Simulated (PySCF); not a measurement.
Gas-phase reaction: 2 GeH₂F₂ + H₂ + Ge₂H₆ ⇌ 4 GeH₃F

Energies from PySCF, thermal terms from the rigid-rotor harmonic-oscillator model, ideal gas at 1 bar. † marks an energy on the PBE0/def2-TZVP geometry and frequencies; other levels use their own. MP2 freezes the core. 6-31G* has spherical d functions here. All species are closed-shell singlets. B3LYP is the form with VWN-RPA correlation. Ge: all electrons, no relativistic terms. GeH₂F₂: computed as isolated molecules; such fragments, hydroxides, amides, oligomers or adducts are transient or little studied in the gas. MP2 isn't extrapolated to the basis-set limit; its ΔH°(298 K) is 49.4 kJ in def2-SVP and 59.4 kJ in def2-TZVPP. The harmonic model lacks anharmonicity and excited electronic states, which grow with temperature; levels with a mode under 35 cm⁻¹ are left out. Internal rotation in Ge₂H₆ is treated as a harmonic vibration of one conformer, which makes the entropy rough.

ΔH° and ΔS° at 298 K: B3LYP/6-31G* 59 kJ, 22 J/K; B3LYP/def2-TZVP† 42 kJ, 23 J/K; BLYP/def2-TZVP† 45 kJ, 23 J/K; HF/def2-TZVP† 19 kJ, 23 J/K; MP2/def2-SVP† 49 kJ, 23 J/K; PBE/def2-TZVP† 57 kJ, 23 J/K.

Task: With the heat capacities included, give log10 K (1 bar) at 500, 800, 1200, 1800, 2000 K from B3LYP/6-31G*, B3LYP/def2-TZVP†, BLYP/def2-TZVP†, HF/def2-TZVP†, MP2/def2-SVP†, PBE/def2-TZVP†.

Result: 
```tsv
T (K)	B3LYP/6-31G*	B3LYP/def2-TZVP†	BLYP/def2-TZVP†	HF/def2-TZVP†	MP2/def2-SVP†	PBE/def2-TZVP†
500	-5.2	-3.3	-3.6	-0.9	-4.1	-4.9
800	-3.2	-2.0	-2.2	-0.5	-2.5	-3.0
1200	-2.1	-1.3	-1.4	-0.3	-1.7	-2.0
1800	-1.5	-0.9	-1.0	-0.3	-1.2	-1.4
2000	-1.4	-0.9	-0.9	-0.3	-1.1	-1.3
```
